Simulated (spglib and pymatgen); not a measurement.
The cell below is in an arbitrary setting: basis, origin, orientation and order of atoms are not standard.

```cif
data_Al2O16Rb2Si6
_chemical_formula_sum 'Al2 O16 Rb2 Si6'
_space_group_name_H-M_alt 'P 1'
_space_group_IT_number 1
_cell_length_a 8.97742
_cell_length_b 13.88689
_cell_length_c 9.38837
_cell_angle_alpha 100.877
_cell_angle_beta 80.599
_cell_angle_gamma 28.448
loop_
_space_group_symop_operation_xyz
  'x, y, z'
loop_
_atom_site_label
_atom_site_type_symbol
_atom_site_fract_x
_atom_site_fract_y
_atom_site_fract_z
_atom_site_occupancy
Al1 Al 0.23316 0.44864 0.80463 1
Al2 Al 0.93096 0.11604 0.03343 1
O1 O 0.32586 0.17774 0.04333 1
O2 O 0.05596 0.96234 0.11583 1
O3 O 0.00816 0.18884 0.10293 1
O4 O 0.36906 0.44384 0.17343 1
O5 O 0.10816 0.60234 0.72223 1
O6 O 0.79506 0.12084 0.66463 1
O7 O 0.12666 0.73214 0.10393 1
O8 O 0.24556 0.89284 0.77163 1
O9 O 0.54906 0.61344 0.16023 1
O10 O 0.64036 0.55984 0.41243 1
O11 O 0.83826 0.38694 0.79473 1
O12 O 0.52376 0.00484 0.42563 1
O13 O 0.61506 0.95124 0.67783 1
O14 O 0.91856 0.67184 0.06643 1
O15 O 0.15596 0.37584 0.73513 1
O16 O 0.03746 0.83254 0.73413 1
Rb1 Rb 0.13656 0.43154 0.42203 1
Rb2 Rb 0.02756 0.13314 0.41603 1
Si1 Si 0.00766 0.69724 0.18413 1
Si2 Si 0.15646 0.86744 0.65393 1
Si3 Si 0.38976 0.67604 0.04223 1
Si4 Si 0.77436 0.88864 0.79583 1
Si5 Si 0.28656 0.18214 0.66153 1
Si6 Si 0.87756 0.38254 0.17653 1
```

Reduce this cell to its standard setting and name the space group.

Triclinic, point group -1, Pearson symbol aP26; the primitive cell holds 26 atoms. Sites, in one of the equivalent choices of origin:

Space group P-1 (No. 2); a = 7.3628 Å, b = 7.7870 Å, c = 8.1004 Å, α = 111.22°, β = 105.40°, γ = 103.29°

```csv
atom,site,symmetry,x,y,z
Rb,2i,1,0.1462,0.2963,0.2933
Al,2i,1,0.2193,0.8174,0.2030
Si,2i,1,0.2295,0.2014,0.8246
Si,2i,1,0.6573,0.3957,0.1532
Si,2i,1,0.6498,0.1595,0.3944
O,2i,1,0.7159,0.3358,0.3292
O,2i,1,0.4071,0.0515,0.2971
O,2i,1,0.4101,0.2981,0.0393
O,2i,1,0.2579,0.7260,0.3734
O,2i,1,0.2711,0.3608,0.7365
O,2i,1,0.7774,0.3326,0.0165
O,2i,1,0.7649,0.0056,0.3207
O,2i,1,0.0168,0.1539,0.8507
```

Coordinates from mp-1219605 of the Materials Project (computed, not measured). Analysis: spglib and pymatgen, 0.01 Å.
